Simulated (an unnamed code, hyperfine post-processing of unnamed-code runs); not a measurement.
# Fermi-contact shifts in NaLiVO2F2, part 2 of 2

Aim: the shifts that the unpaired electrons of V give to the NMR lines of 7Li, 23Na and 19F in NaLiVO2F2 at 330 K.

DFT, PBEsol+U, plane-wave PAW, default files, collinear spin, scalar-relativistic.

So far. Step 2 (Saturated spin state): Spin density in the ab plane at fractional z = 0.125, with atoms of V and Na and F and O and Li within 0.2 Å of it.

### 3. Reversing single moments

Above the ordering point the moments are not free: their couplings set the Weiss constant, which scales every shift. Reversing one ion measures these couplings, and shows at once how much of each shift that ion sends.

input.yaml reads:

```yaml
crystal:
  lattice:
    - [6.6975192405, 0.0, 0.0]
    - [3.2449127099, 6.2582571595, 0.0]
    - [0.0013483624, -3.48198e-05, 7.787558912]
  atoms:
    - { symbol: V, position: [0.4274172734, 0.1875694821, 0.374994149], spin: -0.8 }
    - { symbol: V, position: [0.5725827266, 0.8124305179, 0.625005851], spin: 0.8 }
    - { symbol: V, position: [0.4274156977, 0.1875774322, 0.8750019819], spin: 0.8 }
    - { symbol: V, position: [0.5725843023, 0.8124225678, 0.1249980181], spin: 0.8 }
    - { symbol: Na, position: [0.015401191, 0.8081381468, 0.8749708365] }
    - { symbol: Na, position: [0.0153582938, 0.8081181254, 0.3749746836] }
    - { symbol: Na, position: [0.984598809, 0.1918618532, 0.1250291635] }
    - { symbol: Na, position: [0.9846417062, 0.1918818746, 0.6250253164] }
    - { symbol: F, position: [0.249757233, 0.8443048432, 0.1250393069] }
    - { symbol: F, position: [0.2497547618, 0.8443048944, 0.6250397804] }
    - { symbol: F, position: [0.750242767, 0.1556951568, 0.8749606931] }
    - { symbol: F, position: [0.7502452382, 0.1556951056, 0.3749602196] }
    - { symbol: F, position: [0.8787024983, 0.7651782963, 0.1249724533] }
    - { symbol: F, position: [0.8787002321, 0.7651849059, 0.6249927481] }
    - { symbol: F, position: [0.1212975017, 0.2348217037, 0.8750275467] }
    - { symbol: F, position: [0.1212997679, 0.2348150941, 0.3750072519] }
    - { symbol: O, position: [0.3498434702, 0.458423874, 0.8750069077] }
    - { symbol: O, position: [0.3498419804, 0.4584173689, 0.3750107835] }
    - { symbol: O, position: [0.6501565298, 0.541576126, 0.1249930923] }
    - { symbol: O, position: [0.6501580196, 0.5415826311, 0.6249892165] }
    - { symbol: O, position: [0.4437127927, 0.1275825811, 0.125001514] }
    - { symbol: O, position: [0.4436935688, 0.1275848978, 0.625001404] }
    - { symbol: O, position: [0.5562872073, 0.8724174189, 0.874998486] }
    - { symbol: O, position: [0.5563064312, 0.8724151022, 0.374998596] }
    - { symbol: Li, position: [0.3525782954, 0.5407917162, 0.1250033586] }
    - { symbol: Li, position: [0.3525793884, 0.5407943762, 0.6250027438] }
    - { symbol: Li, position: [0.6474217046, 0.4592082838, 0.8749966414] }
    - { symbol: Li, position: [0.6474206116, 0.4592056238, 0.3749972562] }
magnetization:
  spin_polarized: true
kpoints:
  mp_grid: { grid: [4, 4, 3] }
scf:
  lower_state_search: "off"
  occupations: { method: fermi_dirac, width: 0.02 }
hamiltonian:
  xc: pbesol
  hubbard: [{ species: V, l: d, u_eff: 3.25 }]
output:
  efg:
    contact_densities: true
    quadrupole_moments_barn: { V: -0.052, Na: 0.104, O: -0.02558, Li: -0.0401 }
  forces: false
```

Run with:

```console
$ dft run input.yaml --threads 4 --pin off --max-ram 16384MiB --backend cpu --events-out ev --progress --plain --runs-dir out
```

The log of the run:

```text
[a pick of lines, long numbers rounded; other set-up, energy and force rows are left out]
[...]
atom   1  V  V_zz =    +2.740997   η = 0.3333   by run symmetry: allowed   C_q = -3.4464 MHz
[...]
atom   2  V  V_zz =    +2.742930   η = 0.2818   by run symmetry: allowed   C_q = -3.4488 MHz
[...]
atom   3  V  V_zz =    +2.573451   η = 0.1978   by run symmetry: allowed   C_q = -3.2357 MHz
[...]
atom   4  V  V_zz =    +2.741830   η = 0.2825   by run symmetry: allowed   C_q = -3.4475 MHz
[...]
atom   5  Na V_zz =    +0.892920   η = 0.2759   by run symmetry: allowed   C_q = +2.2454 MHz
[...]
atom   6  Na V_zz =    +0.888543   η = 0.2919   by run symmetry: allowed   C_q = +2.2344 MHz
[...]
atom   7  Na V_zz =    +0.891291   η = 0.3158   by run symmetry: allowed   C_q = +2.2413 MHz
[...]
atom   8  Na V_zz =    +0.891606   η = 0.3164   by run symmetry: allowed   C_q = +2.2421 MHz
[...]
atom  18  O  V_zz =    +1.854838   η = 0.7716   by run symmetry: allowed   C_q = -1.1473 MHz
[...]
atom  19  O  V_zz =    +1.855723   η = 0.7681   by run symmetry: allowed   C_q = -1.1478 MHz
[...]
atom  20  O  V_zz =    +1.855729   η = 0.7685   by run symmetry: allowed   C_q = -1.1478 MHz
[...]
atom  21  O  V_zz =    -5.013631   η = 0.9037   by run symmetry: allowed   C_q = +3.1010 MHz
[...]
atom  22  O  V_zz =    -5.012934   η = 0.9040   by run symmetry: allowed   C_q = +3.1006 MHz
[...]
atom  23  O  V_zz =    -4.977768   η = 0.9250   by run symmetry: allowed   C_q = +3.0789 MHz
[...]
atom  24  O  V_zz =    -5.321234   η = 0.8608   by run symmetry: allowed   C_q = +3.2913 MHz
[...]
atom  25  Li V_zz =    +0.097085   η = 0.9438   by run symmetry: allowed   C_q = -0.0941 MHz
[...]
atom  26  Li V_zz =    +0.097104   η = 0.9434   by run symmetry: allowed   C_q = -0.0942 MHz
[...]
atom  27  Li V_zz =    +0.094770   η = 0.9211   by run symmetry: allowed   C_q = -0.0919 MHz
[...]
atom  28  Li V_zz =    +0.095761   η = 0.9253   by run symmetry: allowed   C_q = -0.0929 MHz
[...]
Occupation matrices written to <dir>
```

Wall time 1.8 min (4 threads of Intel Xeon 6975P-C (Granite Rapids), shared host); peak memory 2.5 GiB.

The parallel state has -29164.0237 eV at zero smearing. Each flip reverses one ion with all its periodic images. It gives an energy and, by half the change of the contact field, the share of that set of ions in each shift at 330 K (ppm; atoms of one site can get unlike shares):

```csv
atom reversed,energy (eV),change (meV),Li,Na,F(1),F(2),O(1),O(2)
V1,-29164.0314,-7.7,-40 / -37 / -1.6,-78 / -2.7 / 213,-92 / 53 / 82,-277 / -1.8 / 141,-901 / -35 / -4.7,-946 / -421 / -10
```

In mean-field theory Θ = ΔE (S + 1) / (6 S k_B): Θ = -45 K. Couplings between an ion and its own images are missing, but in this cell they lie beyond the nearest magnetic neighbours. Θ = 0 is used for the shifts.

### 4. Other levels of theory

Spin transfer to the ligands hangs on how far the functional delocalises the open shell, so other levels show how much the fields depend on it.

Contact fields (T) with all moments parallel; times on 4 threads of Intel Xeon 6975P-C (Granite Rapids), shared host. Each level takes the cutoff that its files ask for.

```csv
level,moment (μB),time,Li,Na,F(1),F(2),O(1),O(2)
PBEsol +U V 3.25 eV,4.00,77 s,-0.0577,0.172,0.0463,-0.0685,-0.477,-1.12
PBEsol +U V 4 eV,4.00,57 s,-0.0623,0.162,0.0279,-0.0890,-0.510,-1.19
r2SCAN,4.00,2 min,-0.0381,0.163,0.342,0.350,-0.713,-0.407
```

### 5. Scaling to the paramagnet

The shift is δ = B · g μB (S + 1) / (3 k_B (T − Θ)) with g = 2; at 330 K and Θ = 0 K one tesla gives 2035 ppm. The anisotropy is a sum over point dipoles on the V ions, scaled alike; on atoms bound to V, spin in their own p shell adds an anisotropy that this leaves out.

```csv
site,nucleus,δ_iso (ppm),with the calculated Θ,reduced anisotropy (ppm),asymmetry
Li,7Li,-117,-103,219,0.52
Na,23Na,349,308,155,0.04
F(1),19F,94,83,433,0.03
F(2),19F,-139,-123,539,0.05
O(1),17O,-971,-855,764,0.09
O(2),17O,-2290,-2020,-756,0.87
```

The reduced anisotropy is δ_zz − δ_iso, with zz the principal value farthest from δ_iso. The Weiss constant adds its own doubt: exchange couplings from semilocal functionals with a U can miss even their sign, and a Θ lower by 100 K would lower every shift by 23 %.

19F MAS at 11.7 T (468.9 MHz), 60 kHz, 330 K; contact and dipolar shift alone, no orbital or quadrupolar part; lines under 1.5 % of the strongest are left out. NMR lines, with heights relative to the strongest:

```csv
position (ppm),label,intensity
-523.3,F(2) -3,7.6
-395.4,F(2) -2,48
-289.7,F(1) -3,3.3
-267.4,F(2) -1,89
-161.7,F(1) -2,26
-139.5,F(2) centre,41
-33.8,F(1) -1,100
-11.5,F(2) +1,14
94.2,F(1) centre,61
116.4,F(2) +2,43
222.2,F(1) +1,28
244.4,F(2) +3,19
350.1,F(1) +2,40
372.4,F(2) +4,10
478.1,F(1) +3,12
500.3,F(2) +5,2.5
606.0,F(1) +4,4.1
```

17O MAS at 11.7 T (67.6 MHz), 60 kHz, 330 K; contact and dipolar shift alone, no orbital or quadrupolar part; lines under 1.5 % of the strongest are left out. Lines of the NMR spectrum (strongest = 100):

```csv
position (ppm),label,intensity
-3176.4,O(2) -1,6.0
-2288.2,O(2) centre,98
-1858.7,O(1) -1,5.7
-1400.1,O(2) +1,6.3
-970.5,O(1) centre,100
-82.4,O(1) +1,4.5
```

### 6. What came out

* spin of V: 0.50
* Weiss constant, mean field (rough, not used): -45 K
* 7Li contact shift at 330 K, Θ = 0 K: -117 ppm
* 23Na contact shift at 330 K, Θ = 0 K: 349 ppm
* 19F contact shift at 330 K, Θ = 0 K: 94, -139 ppm
* 17O contact shift at 330 K, Θ = 0 K: -971, -2290 ppm

In words: At 330 K the V moments shift 7Li on Li by -117 ppm, 23Na on Na by 349 ppm, 19F on F(1) by 94 ppm, 19F on F(2) by -139 ppm, 17O on O(1) by -971 ppm and 17O on O(2) by -2290 ppm, scaled with a pure Curie law. No measured Weiss constant is at hand, and the one from single flips is too rough to scale with, so the shifts are given for a pure Curie law; each 30 K of Θ would move them by about 9 %. The calculated Θ of -45 K would multiply them by 0.88. Over the levels shown that keep the moment, the field at Li runs from -0.0623 T (PBEsol +U V 4 eV) to -0.0381 T (r2SCAN); among the sites in the table it changes sign at F(2). On F(2) the levels differ even in sign, so neither size nor sign of that shift is settled. 1 further run of this session (trial settings, or flips that did not finish) is not shown. The shift of Li is negative: the spin density at the nucleus is opposite to the V moments, the mark of spin polarisation outweighing delocalisation. All this holds only well above the ordering temperature and the strongest exchange, neither of which is computed. The orbital (chemical) shift and the pseudocontact shift from g anisotropy are not included. The moment is taken as spin only; V in this state can carry an orbital part, which tends to lower the real effective moment. For anions bound to the magnetic ion the point-dipole anisotropy lacks the spin in their own p orbitals, and their lines are broad and relax fast. On F(1), F(2), O(1) and O(2) total and valence fields differ by over a quarter of the total (by up to 2.1 times the total); that core part hangs on the functional and on the program's treatment of the cores, and where it exceeds the total neither size nor sign of the shift is settled. The dipole sum is for a spherical crystallite; bulk susceptibility, which broadens real lines, and quadrupolar couplings are left out.

[Logs are printed without paths, hosts, clocks, repeated set-up lines and the standing remarks that a program may print on its own settings, such as how far it seeks lower states.]

[Hosts, paths, dates, database ids (printed as entryN), source tags and the programs' standing remarks are cut or masked in the printed files.]
